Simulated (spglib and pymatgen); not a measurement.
**Rb in Fm-3m**

Space group Fm-3m (No. 225); a = 7.2798 Å, b = 7.2798 Å, c = 7.2798 Å, α = 90.00°, β = 90.00°, γ = 90.00°

```tsv
atom	site	symmetry	x	y	z
Rb	4a	m-3m	0.0000	0.0000	0.0000
```

**Question.** How many optical modes are there at Γ, of which symmetry, and which show in IR and Raman spectra?

**Answer.** Point group m-3m, 1 atom in the primitive cell, 3 modes. Γ = T1u. Acoustic: T1u. IR active: none. Raman active: none. Silent: none. (Labels as in phonopy's character tables, standard setting.)

Structure: Materials Project mp-12628, relaxed with DFT. By spglib and pymatgen, symprec 0.01 Å.
